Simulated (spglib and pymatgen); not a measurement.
Space group R-3, hexagonal axes (No. 148); a = 4.9021 Å, b = 4.9021 Å, c = 13.6251 Å, α = 90.00°, β = 90.00°, γ = 120.00°

| atom | site | symmetry | x | y | z |
|---|---|---|---|---|---|
| Ni | 3a | -3. | 0.0000 | 0.0000 | 0.0000 |
| Pt | 3b | -3. | 0.0000 | 0.0000 | 0.5000 |
| F | 18f | 1 | 0.0126 | 0.3361 | 0.0835 |

### Question
List the spots of the zero-order Laue zone for the beam along [1 -1 0].

### Answer
one of each Friedel pair, out to 0.93 1/Å (kinematic intensities, thin crystal, no double diffraction; above 0.5 % of the strongest):

```json
[
 {"hkl": "003", "g (1/Å)": "0.220", "d (Å)": "4.542", "I (%)": "14"},
 {"hkl": "110", "g (1/Å)": "0.408", "d (Å)": "2.451", "I (%)": "34"},
 {"hkl": "006", "g (1/Å)": "0.440", "d (Å)": "2.271", "I (%)": "3.4"},
 {"hkl": "113", "g (1/Å)": "0.464", "d (Å)": "2.157", "I (%)": "82"},
 {"hkl": "1 1 -3", "g (1/Å)": "0.464", "d (Å)": "2.157", "I (%)": "9.5"},
 {"hkl": "116", "g (1/Å)": "0.600", "d (Å)": "1.666", "I (%)": "100"},
 {"hkl": "1 1 -6", "g (1/Å)": "0.600", "d (Å)": "1.666", "I (%)": "99"},
 {"hkl": "009", "g (1/Å)": "0.661", "d (Å)": "1.514", "I (%)": "5.1"},
 {"hkl": "119", "g (1/Å)": "0.776", "d (Å)": "1.288", "I (%)": "3.7"},
 {"hkl": "1 1 -9", "g (1/Å)": "0.776", "d (Å)": "1.288", "I (%)": "34"},
 {"hkl": "220", "g (1/Å)": "0.816", "d (Å)": "1.226", "I (%)": "9.9"},
 {"hkl": "223", "g (1/Å)": "0.845", "d (Å)": "1.183", "I (%)": "2.8"},
 {"hkl": "2 2 -3", "g (1/Å)": "0.845", "d (Å)": "1.183", "I (%)": "27"},
 {"hkl": "0 0 12", "g (1/Å)": "0.881", "d (Å)": "1.135", "I (%)": "75"},
 {"hkl": "226", "g (1/Å)": "0.927", "d (Å)": "1.078", "I (%)": "39"},
 {"hkl": "2 2 -6", "g (1/Å)": "0.927", "d (Å)": "1.078", "I (%)": "40"}
]
```

Structure: Materials Project mp-558838, relaxed with DFT. (spglib and pymatgen; tolerance 0.01 Å.)
